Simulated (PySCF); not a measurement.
Gas-phase reaction: 4 SiH3I + 6 SiH = SiI4 + 3 c-Si3H6

Energies from PySCF (xtb for GFN2), thermal terms from the rigid-rotor harmonic-oscillator model, ideal gas at 1 bar. † marks an energy on the PBE0/def2-TZVP geometry and frequencies; other levels use their own. MP2 and CCSD(T) freeze the core. Open shells (unrestricted): SiH (multiplicity 2); the rest are closed-shell singlets. GFN2 has no spin-polarisation term. Spin-orbit splitting is ignored; it lowers the true energy and changes the entropy of SiH. I: scalar-relativistic def2 core potential, no spin-orbit coupling. c-Si3H6: computed as isolated molecules; such fragments, hydroxides, amides, oligomers or adducts are transient or little studied in the gas. MP2 isn't extrapolated to the basis-set limit. CCSD(T) isn't extrapolated to the basis-set limit.

```csv
level,"ΔH°(298 K), kJ"
BLYP/def2-TZVP†,[?]
CCSD(T)/def2-SVP†,-1365
GFN2-xTB,[?]
HF/def2-TZVP†,[?]
MP2/def2-SVP†,-1470
PBE/def2-SVP,-1622
PBE0/def2-QZVP†,-1598
PBE0/def2-TZVP,[?]
LDA/def2-TZVP†,-1920
ωB97M-V/def2-TZVP†,-1517
ωB97X-V/def2-TZVP†,-1600
```

**Question.** Complete the blanks.

**Answer.** 
- BLYP/def2-TZVP†, ΔH°(298 K), kJ: -1343
- GFN2-xTB, ΔH°(298 K), kJ: -1005
- HF/def2-TZVP†, ΔH°(298 K), kJ: -999
- PBE0/def2-TZVP, ΔH°(298 K), kJ: -1604
